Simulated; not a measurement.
## 7Li NMR of paramagnetic Li2FeSnO4

Wanted: contact shifts and dipolar anisotropies of 7Li, 119Sn and 17O in paramagnetic Li2FeSnO4 at 320 K.

Method: DFT, PBEsol+U, plane-wave PAW, default files (PAW set soft_2), collinear spin, scalar-relativistic.

## Step 1: The structure

The cell holds 16 atoms: 2 Sn, 2 Fe, 8 O and 4 Li. Its edges and angles: a = 6.157 Å, b = 6.163 Å, c = 6.164 Å, α = 91.8°, β = 118.6°, γ = 118.6°.

The cell is a computed entry of the Materials Project; it need not be the form that is stable at ambient conditions. The atoms were relaxed beforehand at this level of theory at fixed cell, with all moments parallel.

## Step 2: The ferromagnetic state

With all Fe moments parallel, the spin density at each nucleus is that of the fully magnetised paramagnet. A Hubbard U holds the open shell closer to the ion than the plain functional does, which changes how much spin reaches the ligands.

The input, input.yaml:

```yaml
crystal:
  lattice:
    - [6.157368561, 0.0, 0.0]
    - [-2.9544494812, 5.4089405816, 0.0]
    - [-2.9539930764, -1.828562314, 5.0913970596]
  atoms:
    - { symbol: Sn, position: [0.0, 0.0, 0.5] }
    - { symbol: Sn, position: [0.5, 0.5, 0.0] }
    - { symbol: Fe, position: [0.0, 0.0, 0.0], spin: 4.0 }
    - { symbol: Fe, position: [0.5, 0.0, 0.0], spin: 4.0 }
    - { symbol: O, position: [0.0047072931, 0.7780063001, 0.7424651691] }
    - { symbol: O, position: [0.4949443545, 0.2572838266, 0.2217889197] }
    - { symbol: O, position: [0.5050556455, 0.7427161734, 0.7782110803] }
    - { symbol: O, position: [0.9952927069, 0.2219936999, 0.2575348309] }
    - { symbol: O, position: [0.0250186255, 0.262316118, 0.7583347748] }
    - { symbol: O, position: [0.4750173669, 0.241613667, 0.7377953237] }
    - { symbol: O, position: [0.5249826331, 0.758386333, 0.2622046763] }
    - { symbol: O, position: [0.9749813745, 0.737683882, 0.2416652252] }
    - { symbol: Li, position: [0.0, 0.5, 0.5] }
    - { symbol: Li, position: [0.5, 0.5, 0.5] }
    - { symbol: Li, position: [0.5, 0.0, 0.5] }
    - { symbol: Li, position: [0.0, 0.5, 0.0] }
magnetization:
  spin_polarized: true
kpoints:
  mp_grid: { grid: [5, 5, 5] }
scf:
  lower_state_search: "off"
  occupations: { method: fermi_dirac, width: 0.02 }
hamiltonian:
  xc: pbesol
  hubbard: [{ species: Fe, l: d, u_eff: 4 }]
output:
  efg:
    contact_densities: true
    quadrupole_moments_barn: { O: -0.02558, Li: -0.0401 }
  forces: false
  write_density: true
  write_potential: true
  elf: true
  volumetric_format: npy
```

Command:

```console
> dft run input.yaml --threads 4 --pin off --max-ram 8192MiB --backend cpu --events-out ev --progress --plain --runs-dir out
```

Numbers of over 12 decimals in the logs are rounded to 6 here.

The program printed:

```text
[a pick of lines, long numbers rounded; other set-up, energy and force rows are left out]
Functional definition: PBEsol
Crystal: 16 atoms, lattice volume = 169.568 Å³
Basis set: ecut = 420 eV, 3347 PW (Γ)
Symmetry: 2 space group operations
Magnetic group: BNS 2.4 (UNI 4), of the structure as read, at distance tolerance 5.5e-5 Å
k-points: 63 of 125
Functional: x = pbesol(κ = 0.804, μ = 0.123457), c = pbesol(β = 0.046)
SCF iter   1: F=—  HF=-26107.464105 eV  |F-HF|=—  |Δ(HF+E_count)|=         —  Δρ=2.49e-1 (↑7.10e-2 ↓2.49e-1)  dr2=1.75e2  dr2_m=1.48e1  M=3.423 μB ∫|m|=3.522 μB  β_m=0.30  ethr=3.10e-3  ⟨swp⟩=6.2  Hψ=38517  notcnv=0  defer=126
preconditioner: auto → Kerker (q_TF=auto, 2.576 Å⁻¹)  [metal: Δε(μ)=0.001 eV  Ē_g=16.033 eV  σ=0.020 eV  W_gap=0.01  n_scr=58 (ndim 8)  ℏωp=27.9 eV  f_vac=0.000  D(μ)=18.93/eV (n_scr^D=270)]
SCF iter   2: F=—  HF=-26099.617122 eV  |F-HF|=—  |Δ(HF+E_count)|=    7.85e0  Δρ=6.43e-2 (↑4.69e-2 ↓6.43e-2)  dr2=1.34e1  dr2_m=4.12e-1  M=8.642 μB ∫|m|=8.738 μB  β_m=0.30  ethr=3.10e-3  ⟨swp⟩=3.9  Hψ=23410  notcnv=0  defer=1460
SCF iter   3: F=—  HF=-26097.580165 eV  |F-HF|=—  |Δ(HF+E_count)|=    2.04e0  Δρ=2.97e-2 (↑2.39e-2 ↓2.97e-2)  dr2=2.81e0  dr2_m=1.60e-1  M=8.116 μB ∫|m|=8.207 μB  β_m=0.30  ethr=3.10e-3  ⟨swp⟩=2.6  Hψ=20415  notcnv=0  defer=1435
SCF iter   4: F=—  HF=-26098.372250 eV  |F-HF|=—  |Δ(HF+E_count)|=   7.92e-1  Δρ=3.51e-2 (↑2.37e-2 ↓3.51e-2)  dr2=3.13e0  dr2_m=3.83e-1  M=8.000 μB ∫|m|=8.055 μB  β_m=0.30  ethr=2.34e-3  ⟨swp⟩=3.4  Hψ=21069  notcnv=0  defer=1483
SCF iter   5: F=—  HF=-26098.283445 eV  |F-HF|=—  |Δ(HF+E_count)|=   8.88e-2  Δρ=2.28e-2 (↑6.24e-3 ↓2.28e-2)  dr2=3.49e-1  dr2_m=2.58e-1  M=8.015 μB ∫|m|=8.099 μB  β_m=0.30  ethr=2.34e-3  ⟨swp⟩=2.5  Hψ=19629  notcnv=0  defer=1443
SCF iter   6: F=—  HF=-26098.797116 eV  |F-HF|=—  |Δ(HF+E_count)|=   5.14e-1  Δρ=1.73e-2 (↑4.82e-3 ↓1.73e-2)  dr2=2.36e-1  dr2_m=1.44e-1  M=8.000 μB ∫|m|=8.077 μB  β_m=0.65  ethr=2.91e-4  ⟨swp⟩=2.3  Hψ=10817  notcnv=0  defer=1437
SCF iter   7: F=—  HF=-26099.362220 eV  |F-HF|=—  |Δ(HF+E_count)|=   5.65e-1  Δρ=2.29e-3 (↑1.56e-3 ↓2.29e-3)  dr2=1.39e-2  dr2_m=2.11e-3  M=8.000 μB ∫|m|=8.056 μB  β_m=0.73  ethr=1.97e-4  ⟨swp⟩=2.9  Hψ=19070  notcnv=0  defer=1428
SCF iter   8: F=—  HF=-26099.371372 eV  |F-HF|=—  |Δ(HF+E_count)|=   9.15e-3  Δρ=1.64e-3 (↑7.83e-4 ↓1.64e-3)  dr2=9.22e-3  dr2_m=7.34e-4  M=8.000 μB ∫|m|=8.055 μB  β_m=0.86  ethr=1.16e-5  ⟨swp⟩=2.0  Hψ=19591  notcnv=0  defer=1434
SCF iter   9: F=—  HF=-26099.376493 eV  |F-HF|=—  |Δ(HF+E_count)|=   5.12e-3  Δρ=1.49e-3 (↑4.95e-4 ↓1.49e-3)  dr2=2.78e-3  dr2_m=7.60e-4  M=8.000 μB ∫|m|=8.054 μB  β_m=0.93  ethr=7.69e-6  ⟨swp⟩=2.3  Hψ=17368  notcnv=0  defer=1434
SCF iter  10: F=—  HF=-26099.382529 eV  |F-HF|=—  |Δ(HF+E_count)|=   6.04e-3  Δρ=1.18e-3 (↑4.43e-4 ↓1.18e-3)  dr2=1.36e-3  dr2_m=5.25e-4  M=8.000 μB ∫|m|=8.053 μB  β_m=0.97  ethr=2.32e-6  ⟨swp⟩=2.3  Hψ=17423  notcnv=0  defer=1434
[...]
SCF iter  23: F=—  HF=-26099.409861 eV  |F-HF|=—  |Δ(HF+E_count)|=   6.59e-4  Δρ=1.62e-4 (↑6.39e-5 ↓1.62e-4)  dr2=2.86e-5  dr2_m=9.53e-6  M=8.000 μB ∫|m|=8.053 μB  β_m=0.92  ethr=5.53e-8  ⟨swp⟩=2.4  Hψ=16856  notcnv=0  defer=1436
SCF iter  24: F=—  HF=-26099.409907 eV  |F-HF|=—  |Δ(HF+E_count)|=   4.59e-5  Δρ=1.10e-4 (↑6.30e-5 ↓1.10e-4)  dr2=1.38e-5  dr2_m=4.00e-6  M=8.000 μB ∫|m|=8.053 μB  β_m=0.96  ethr=2.38e-8  ⟨swp⟩=2.0  Hψ=16473  notcnv=0  defer=1436
SCF iter  25: F=—  HF=-26099.410018 eV  |F-HF|=—  |Δ(HF+E_count)|=   1.11e-4  Δρ=1.61e-4 (↑2.26e-5 ↓1.61e-4)  dr2=1.32e-5  dr2_m=9.84e-6  M=8.000 μB ∫|m|=8.053 μB  β_m=0.97  ethr=1.15e-8  ⟨swp⟩=3.0  Hψ=21708  notcnv=0  defer=1436
SCF iter  26: F=—  HF=-26099.410063 eV  |F-HF|=—  |Δ(HF+E_count)|=   4.53e-5  Δρ=4.73e-5 (↑2.08e-5 ↓4.73e-5)  dr2=2.82e-6  dr2_m=7.38e-7  M=8.000 μB ∫|m|=8.053 μB  β_m=0.98  ethr=1.10e-8  ⟨swp⟩=2.0  Hψ=16277  notcnv=0  defer=1436
SCF iter  27: F=—  HF=-26099.410078 eV  |F-HF|=—  |Δ(HF+E_count)|=   1.44e-5  Δρ=3.42e-5 (↑2.04e-5 ↓3.42e-5)  dr2=2.42e-6  dr2_m=3.30e-7  M=8.000 μB ∫|m|=8.053 μB  β_m=0.99  ethr=2.35e-9  ⟨swp⟩=3.3  Hψ=18401  notcnv=0  defer=1436
SCF iter  28: F=—  HF=-26099.410082 eV  |F-HF|=—  |Δ(HF+E_count)|=   4.10e-6  Δρ=3.12e-5 (↑1.64e-5 ↓3.12e-5)  dr2=1.51e-6  dr2_m=2.95e-7  M=8.000 μB ∫|m|=8.053 μB  β_m=1.00  ethr=2.02e-9  ⟨swp⟩=3.0  Hψ=20116  notcnv=0  defer=1436
SCF iter  29: F=—  HF=-26099.410083 eV  |F-HF|=—  |Δ(HF+E_count)|=   8.51e-7  Δρ=1.58e-5 (↑1.14e-5 ↓1.58e-5)  dr2=4.90e-7  dr2_m=6.83e-8  M=8.000 μB ∫|m|=8.053 μB  β_m=1.00  ethr=1.26e-9  ⟨swp⟩=2.1  Hψ=16213  notcnv=0  defer=1436
SCF iter  30: F=—  HF=-26099.410084 eV  |F-HF|=—  |Δ(HF+E_count)|=   1.22e-6  Δρ=1.30e-5 (↑1.30e-5 ↓1.29e-5)  dr2=5.66e-7  dr2_m=3.55e-8  M=8.000 μB ∫|m|=8.053 μB  β_m=0.87  ethr=4.08e-10  ⟨swp⟩=2.5  Hψ=16279  notcnv=0  defer=1436
SCF iter  31: F=—  HF=-26099.410084 eV  |F-HF|=—  |Δ(HF+E_count)|=   3.32e-7  Δρ=7.67e-6 (↑3.15e-6 ↓7.67e-6)  dr2=6.21e-8  dr2_m=2.01e-8  M=8.000 μB ∫|m|=8.053 μB  β_m=0.94  ethr=8.33e-11  ⟨swp⟩=10.3  Hψ=49727  notcnv=0
SCF iter  32: F=-26099.410085 eV  HF=-26099.410085 eV  |F-HF|=1.22e-9  |Δ(HF+E_count)|=   4.07e-7  Δρ=5.30e-6 (↑2.61e-6 ↓5.30e-6)  dr2=4.44e-8  dr2_m=8.63e-9  M=8.000 μB ∫|m|=8.053 μB  ethr=5.18e-11  ⟨swp⟩=4.0  Hψ=31724  notcnv=0
SCF 1 converged in 32 iterations: F = -26099.410085 eV  dr2 = 4.44e-8
SCF converged after 32 iterations
Magnetization: 8.0000 μB (64.0000 up, 56.0000 down)
Absolute magnetization: 8.0539 μB (∫|ρ↑−ρ↓|, with the PAW one-centre terms)
Per-site moments (μB) at R_I (Å): [(0.00030074, 0.848192), (0.000303813, 0.848282), (3.396228, 0.859518), (3.395850, 0.859310), (0.078246, 0.848192), (0.078236, 0.848282), (0.078236, 0.848282), (0.078246, 0.848192), (0.031610, 0.875186), (0.031597, 0.875248), (0.031597, 0.875248), (0.031610, 0.875186), (0.00634039, 0.906488), (0.00635118, 0.906769), (-0.00105463, 0.893473), (-0.00105823, 0.893437)]
Free energy (F): -26099.410085 eV
Fermi energy:    9.253449 eV
--- PAW observables at the nuclei: V_zz in 10²¹ V/m², potentials from the cell's mean, atoms counted from 1 ---
  atom   1  Sn V_zz =    -9.848952   η = 0.6197   by run symmetry: allowed
            electrostatic potential = -8171.171282 V   contact ρ = 1234473.606346 e/Å³   contact ρ_s (e/Å³): all electrons -0.097388, valence -0.093899
  atom   2  Sn V_zz =    -9.812031   η = 0.6218   by run symmetry: allowed
            electrostatic potential = -8171.170918 V   contact ρ = 1234473.599441 e/Å³   contact ρ_s (e/Å³): all electrons -0.097101, valence -0.093618
  atom   3  Fe V_zz =   +15.419859   η = 0.1997   by run symmetry: allowed
            electrostatic potential = -3204.282369 V   contact ρ = 100331.385759 e/Å³   contact ρ_s (e/Å³): all electrons -3.470897, valence +5.383760
  atom   4  Fe V_zz =   +15.389187   η = 0.1956   by run symmetry: allowed
            electrostatic potential = -3204.282474 V   contact ρ = 100331.385735 e/Å³   contact ρ_s (e/Å³): all electrons -3.469743, valence +5.384775
  atom   5  O  V_zz =    +5.197782   η = 0.1835   by run symmetry: allowed   C_q = -3.2149 MHz
            electrostatic potential = -623.892125 V   contact ρ = 2144.117473 e/Å³   contact ρ_s (e/Å³): all electrons +0.714427, valence +0.837452
  atom   6  O  V_zz =    +5.192483   η = 0.1841   by run symmetry: allowed   C_q = -3.2117 MHz
            electrostatic potential = -623.891148 V   contact ρ = 2144.115650 e/Å³   contact ρ_s (e/Å³): all electrons +0.714628, valence +0.837612
  atom   7  O  V_zz =    +5.192483   η = 0.1841   by run symmetry: allowed   C_q = -3.2117 MHz
            electrostatic potential = -623.891148 V   contact ρ = 2144.115650 e/Å³   contact ρ_s (e/Å³): all electrons +0.714628, valence +0.837612
  atom   8  O  V_zz =    +5.197782   η = 0.1835   by run symmetry: allowed   C_q = -3.2149 MHz
            electrostatic potential = -623.892125 V   contact ρ = 2144.117473 e/Å³   contact ρ_s (e/Å³): all electrons +0.714427, valence +0.837452
  atom   9  O  V_zz =    -4.404154   η = 0.7445   by run symmetry: allowed   C_q = +2.7241 MHz
            electrostatic potential = -623.409602 V   contact ρ = 2144.432306 e/Å³   contact ρ_s (e/Å³): all electrons +0.364134, valence +0.411861
  atom  10  O  V_zz =    -4.402141   η = 0.7443   by run symmetry: allowed   C_q = +2.7228 MHz
            electrostatic potential = -623.409295 V   contact ρ = 2144.431812 e/Å³   contact ρ_s (e/Å³): all electrons +0.364386, valence +0.412076
  atom  11  O  V_zz =    -4.402141   η = 0.7443   by run symmetry: allowed   C_q = +2.7228 MHz
            electrostatic potential = -623.409295 V   contact ρ = 2144.431812 e/Å³   contact ρ_s (e/Å³): all electrons +0.364386, valence +0.412076
  atom  12  O  V_zz =    -4.404154   η = 0.7445   by run symmetry: allowed   C_q = +2.7241 MHz
            electrostatic potential = -623.409602 V   contact ρ = 2144.432306 e/Å³   contact ρ_s (e/Å³): all electrons +0.364134, valence +0.411861
  atom  13  Li V_zz =    +0.028594   η = 0.9070   by run symmetry: allowed   C_q = -0.0277 MHz
            electrostatic potential = -171.664989 V   contact ρ = 92.884795 e/Å³   contact ρ_s (e/Å³): all electrons +0.032678, valence +0.032421
  atom  14  Li V_zz =    +0.028414   η = 0.8432   by run symmetry: allowed   C_q = -0.0276 MHz
            electrostatic potential = -171.665361 V   contact ρ = 92.884715 e/Å³   contact ρ_s (e/Å³): all electrons +0.032690, valence +0.032433
  atom  15  Li V_zz =    -0.104861   η = 0.5002   by run symmetry: allowed   C_q = +0.1017 MHz
            electrostatic potential = -170.815500 V   contact ρ = 92.817285 e/Å³   contact ρ_s (e/Å³): all electrons -0.004236, valence -0.004124
  atom  16  Li V_zz =    -0.105120   η = 0.4910   by run symmetry: allowed   C_q = +0.1019 MHz
            electrostatic potential = -170.816392 V   contact ρ = 92.817391 e/Å³   contact ρ_s (e/Å³): all electrons -0.004255, valence -0.004143
--- Band table (eV; the first three rows and the last of 126) ---
  k-point 0 ↑: bands = ["-79.3529", "-79.3510", "-46.5329", "-46.5242", "-45.1399", "-45.1341", "-44.9380", "-44.9281", "-35.7590", "-35.7532", "-34.9864", "-34.9794", "-13.1169", "-12.9816", "-12.6780", "-12.4704", "-12.3879", "-12.3308", "-12.2762", "-12.2497", "-12.2186", "-12.1998", "-10.4732", "-9.4553", "-9.3133", "-8.7753", "-8.7468", "-8.3079", "-7.9533", "-7.9262", "0.3460", "0.9963", "2.4475", "2.6174", "2. [...]
  k-point 1 ↑: bands = ["-79.3529", "-79.3510", "-46.5329", "-46.5242", "-45.1399", "-45.1341", "-44.9380", "-44.9281", "-35.7583", "-35.7537", "-34.9863", "-34.9793", "-13.0610", "-12.9460", "-12.6994", "-12.4773", "-12.4518", "-12.3188", "-12.2741", "-12.2517", "-12.2480", "-12.2124", "-10.3931", "-9.5724", "-9.1723", "-8.8235", "-8.7584", "-8.2388", "-8.0788", "-7.9327", "0.5411", "1.0724", "2.5343", "2.6231", "2. [...]
  k-point 2 ↑: bands = ["-79.3529", "-79.3510", "-46.5329", "-46.5242", "-45.1399", "-45.1341", "-44.9380", "-44.9281", "-35.7568", "-35.7550", "-34.9862", "-34.9792", "-12.9046", "-12.8586", "-12.7632", "-12.6850", "-12.3985", "-12.3214", "-12.2879", "-12.2686", "-12.2563", "-12.2430", "-10.1769", "-9.8424", "-8.9198", "-8.8191", "-8.7478", "-8.4050", "-8.1356", "-7.9560", "0.8959", "1.2717", "2.4709", "2.7183", "2. [...]
  k-point 62 ↓: bands = ["-75.1815", "-75.1804", "-41.8088", "-41.8052", "-41.3352", "-41.3336", "-41.2297", "-41.2253", "-35.7602", "-35.7543", "-34.9757", "-34.9735", "-13.1067", "-12.9633", "-12.6580", "-12.4678", "-12.3874", "-12.3275", "-12.2738", "-12.2487", "-12.2188", "-12.1989", "-10.2692", "-9.3535", "-9.3051", "-8.7534", "-8.5316", "-8.1107", "-7.9347", "-7.7197", "0.7125", "1.5800", "2.6964", "3.1510", "3 [...]
Occupation matrices written to <dir>
```

It took 77 s on 4 threads of Arm Neoverse V2, shared host; peak memory 1.7 GiB.

The cell holds 8.00 μB on 2 Fe, so S = 2.00. The contact field is B = (2μ₀/3) μB ρ_s, 7.769 T for 1 e/Å³, and A_iso = γB/(2πS) sums over all ions. The valence part leaves out the polarisation of the shells that the files keep in the core (H has none; for Li and Na most or all inner electrons count as valence):

```
 site  atom  atoms in cell                                              links to Fe  field (T)  valence part (T)  A_iso (MHz)
Li(1)    13              2  8 Fe through links of 89 to 91° (4) and 171 to 174° (6)      0.254             0.252         2.10
Li(2)    15              2                      4 Fe through links of 86 to 89° (8)    -0.0329           -0.0320       -0.272
   Sn     1              2                      4 Fe through links of 90 to 96° (8)     -0.757            -0.730         6.04
 O(1)     5              4                         bonded to 2 Fe at 2.08 to 2.22 Å       5.55              6.51        -16.0
 O(2)     9              4                                 bonded to 1 Fe at 2.23 Å       2.83              3.20        -8.17
```

Spin density in the ab plane of the conventional cell at fractional z = 0.005, with atoms of Sn and Fe and O and Li within 0.2 Å of it.

Values in e/Å³, 13 rows by 16 columns, each cell a mean:
```
2.8 0.5 0.0 0.1 0.0 0.0 0.0 0.0 0.0 0.0 0.0 0.0 0.0 0.0 0.2 1.8
0.1 0.0 0.0 0.0 0.0 0.0 0.0 0.0 0.0 0.0 0.0 0.0 0.0 0.0 0.0 0.1
0.0 0.0 0.0 0.0 0.0 0.0 0.0 0.0 0.0 0.0 0.0 0.0 0.0 0.0 0.0 0.0
0.0 0.0 0.0 0.0 0.0 0.0 0.0 0.0 0.1 0.0 0.0 0.0 0.0 0.0 0.0 0.0
0.0 0.0 0.0 0.0 0.0 0.0 0.0 0.0 0.0 0.0 0.0 0.0 0.0 0.0 0.0 0.0
0.0 0.0 0.0 0.0 0.0 0.0 0.1 1.0 1.4 0.3 0.0 0.0 0.0 0.0 0.0 0.0
0.0 0.0 0.0 0.0 0.1 0.0 0.2 3.4 5.3 0.8 0.0 0.1 0.1 0.0 0.0 0.0
0.0 0.0 0.0 0.0 0.0 0.0 0.1 0.5 0.7 0.2 0.0 0.0 0.0 0.0 0.0 0.0
0.0 0.0 0.0 0.0 0.0 0.0 0.0 0.0 0.0 0.0 0.0 0.0 0.0 0.0 0.0 0.0
0.0 0.0 0.0 0.0 0.0 0.0 0.0 0.0 0.0 0.0 0.0 0.0 0.0 0.0 0.0 0.0
0.0 0.0 0.0 0.0 0.0 0.0 0.0 0.0 0.0 0.0 0.0 0.0 0.0 0.0 0.0 0.0
0.3 0.1 0.0 0.0 0.0 0.0 0.0 0.0 0.0 0.0 0.0 0.0 0.0 0.0 0.0 0.2
4.3 0.7 0.0 0.0 0.0 0.0 0.0 0.0 0.0 0.0 0.0 0.0 0.1 0.0 0.2 2.8
```
Columns run along a (8.6 Å), rows up along b (8.8 Å), edges of the conventional cell, whose origin can differ from the input's. Atoms in or near the plane, at fractional coordinates: Sn at (0.75, 0.25), Sn at (0.25, 0.75), Fe at (0.50, 0.50), Fe at (0.00, 0.00), O at (0.74, 0.48), O at (0.24, 0.98), O at (0.76, 0.02), O at (0.26, 0.52), O at (0.99, 0.75), O at (0.49, 0.25), O at (0.51, 0.75), O at (0.01, 0.25), Li at (0.50, 0.00), Li at (0.00, 0.50) and more.

## Step 3: Spin flips

Above the ordering point the moments are not free: their couplings set the Weiss constant, which scales every shift. Reversing one ion measures these couplings, and shows at once how much of each shift that ion sends.

Edit input.yaml of step 2 so:

```diff
@@ -8,4 +8,4 @@
     - { symbol: Sn, position: [0.5, 0.5, 0.0] }
-    - { symbol: Fe, position: [0.0, 0.0, 0.0], spin: 4.0 }
-    - { symbol: Fe, position: [0.5, 0.0, 0.0], spin: 4.0 }
+    - { symbol: Fe, position: [0.0, 0.0, 0.0], spin: -3.4 }
+    - { symbol: Fe, position: [0.5, 0.0, 0.0], spin: 3.4 }
     - { symbol: O, position: [0.0047072931, 0.7780063001, 0.7424651691] }
@@ -37,5 +37 @@
   forces: false
-  write_density: true
-  write_potential: true
-  elf: true
-  volumetric_format: npy
```

The program printed:

```text
[a pick of lines, long numbers rounded; other set-up, energy and force rows are left out]
[...]
atom   1  Sn V_zz =    -9.865088   η = 0.6186   by run symmetry: allowed
[...]
atom   2  Sn V_zz =    -9.827637   η = 0.6207   by run symmetry: allowed
[...]
atom   3  Fe V_zz =   +15.552373   η = 0.1838   by run symmetry: allowed
[...]
atom   4  Fe V_zz =   +15.519848   η = 0.1799   by run symmetry: allowed
[...]
atom   5  O  V_zz =    +5.216854   η = 0.1844   by run symmetry: allowed   C_q = -3.2267 MHz
[...]
atom   6  O  V_zz =    +5.211026   η = 0.1851   by run symmetry: allowed   C_q = -3.2231 MHz
[...]
atom   7  O  V_zz =    +5.211026   η = 0.1851   by run symmetry: allowed   C_q = -3.2231 MHz
[...]
atom   8  O  V_zz =    +5.216854   η = 0.1844   by run symmetry: allowed   C_q = -3.2267 MHz
[...]
atom   9  O  V_zz =    -4.388069   η = 0.7457   by run symmetry: allowed   C_q = +2.7141 MHz
[...]
atom  10  O  V_zz =    -4.386026   η = 0.7455   by run symmetry: allowed   C_q = +2.7129 MHz
[...]
atom  11  O  V_zz =    -4.386026   η = 0.7455   by run symmetry: allowed   C_q = +2.7129 MHz
[...]
atom  12  O  V_zz =    -4.388069   η = 0.7457   by run symmetry: allowed   C_q = +2.7141 MHz
[...]
atom  13  Li V_zz =    +0.029259   η = 0.8910   by run symmetry: allowed   C_q = -0.0284 MHz
[...]
atom  14  Li V_zz =    +0.029111   η = 0.8266   by run symmetry: allowed   C_q = -0.0282 MHz
[...]
atom  15  Li V_zz =    -0.104819   η = 0.4996   by run symmetry: allowed   C_q = +0.1016 MHz
[...]
atom  16  Li V_zz =    -0.105076   η = 0.4905   by run symmetry: allowed   C_q = +0.1019 MHz
[...]
Occupation matrices written to <dir>
```

Run time: 57 s. Hardware: 4 threads; peak memory 1.7 GiB.

[end of part 1 of 2]

[Logs are printed without paths, hosts, clocks, repeated set-up lines and the standing remarks that a program may print on its own settings, such as how far it seeks lower states.]

[Hosts, paths, dates, database ids (printed as entryN), source tags and the programs' standing remarks are cut or masked in the printed files.]
